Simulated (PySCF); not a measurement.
Gas-phase reaction: 2 Sb(CH₃)₃ ⇌ Sb₂ + 4 CH₄ + C₂H₂ (acetylene)

Energies from PySCF (xtb for GFN2), thermal terms from the rigid-rotor harmonic-oscillator model, ideal gas at 1 bar. † marks an energy on the PBE0/def2-TZVP geometry and frequencies; other levels use their own. MP2 freezes the core. All species are closed-shell singlets. Sb: scalar-relativistic def2 core potential, no spin-orbit coupling. MP2 isn't extrapolated to the basis-set limit.

MP2/def2-SVP† gives ΔH°(298 K) = 47 kJ.

Question: What do GFN2-xTB, ωB97M-V/def2-TZVP†, BLYP/def2-TZVP† give?

Answer: GFN2-xTB: 59 kJ; ωB97M-V/def2-TZVP†: 187 kJ; BLYP/def2-TZVP†: 34 kJ. For scale, ΔH°(298 K) is 47 kJ at this level, 187 kJ at ωB97M-V/def2-TZVP†, and runs from 34 to 265 kJ over the 15 levels computed.
